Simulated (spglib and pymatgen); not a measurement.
Li(Fe3P2)2 in P-6m2

Space group P-6m2 (No. 187); a = 6.702 Å, b = 6.702 Å, c = 3.232 Å, α = 90.00°, β = 90.00°, γ = 120.00°

| atom | site | symmetry | x | y | z |
|---|---|---|---|---|---|
| Li | 1a | -6m2 | 0.0000 | 0.0000 | 0.0000 |
| Fe | 3k | mm2 | 0.1996 | 0.3992 | 0.5000 |
| Fe | 3j | mm2 | 0.5394 | 0.0789 | 0.0000 |
| P | 1c | -6m2 | 0.3333 | 0.6667 | 0.0000 |
| P | 3k | mm2 | 0.3599 | 0.1799 | 0.5000 |

The cell is strained by -2 % along [001]; perpendicular directions and fractional coordinates are kept.

### Question
What space group results, and how do the sites split?

### Answer
Hexagonal, point group -6m2 (order 12, from 12), Pearson symbol hP11. (No energy is implied.) Sites in one of the equivalent settings:

Space group P-6m2 (No. 187); a = b = 6.702 Å, c = 3.167 Å, α = β = 90.00°, γ = 120.00°

```
atom  site  symmetry       x       y       z
----  ----  --------  ------  ------  ------
Li      1a      -6m2  0.0000  0.0000  0.0000
Fe      3k       mm2  0.1996  0.3992  0.5000
Fe      3j       mm2  0.5394  0.0789  0.0000
P       1c      -6m2  0.3333  0.6667  0.0000
P       3k       mm2  0.3599  0.1799  0.5000
```

Structure: Materials Project mp-758594, relaxed with DFT. By spglib and pymatgen, symprec 0.01 Å.
